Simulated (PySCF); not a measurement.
C2HF4, charge +1, multiplicity 1. Atoms are numbered in the order given.

```xyz
7

F      1.3704     0.0477     1.0561
C      0.7314    -0.0506     0.0000
F      1.3704     0.0477    -1.0561
C     -0.7963    -0.3586     0.0000
F     -1.2990     0.1703     1.1024
F     -1.2990     0.1703    -1.1024
H     -0.8945    -1.4694     0.0000
```
Charge +1, spin multiplicity 1.

The structure is a stationary point at B3LYP-D3(BJ)/def2-SVP. The spin state was assumed, not searched. The isomer is the one that the SMILES or the coordinates give; other isomers of the formula were not compared. The values are those of a single conformer.

Method: PySCF with PBE/pcSseg-1.

GIAO shieldings, no solvent; atoms alike by connectivity are averaged. δ = σ(ref) − σ: ¹⁹F against CFCl3 (σ = 133.6 ppm); ¹³C against TMS (σ = 182.0 ppm); ¹H against TMS (σ = 31.49 ppm), references at their B3LYP-D3(BJ)/def2-TZVP geometries, non-relativistic.

| atoms | nucleus | count | δ (ppm) |
|---|---|---|---|
| F1, F3 | ¹⁹F | 2 | (withheld) |
| F5, F6 | ¹⁹F | 2 | -153.9 |
| C2 | ¹³C | 1 | (withheld) |
| C4 | ¹³C | 1 | 120.9 |
| H7 | ¹H | 1 | 7.72 |

### Question
Complete the blanks. (An estimate is asked for; the answer gives what the named calculation found.)

### Answer

- F1, F3, δ (ppm): 128.7
- C2, δ (ppm): 213.8
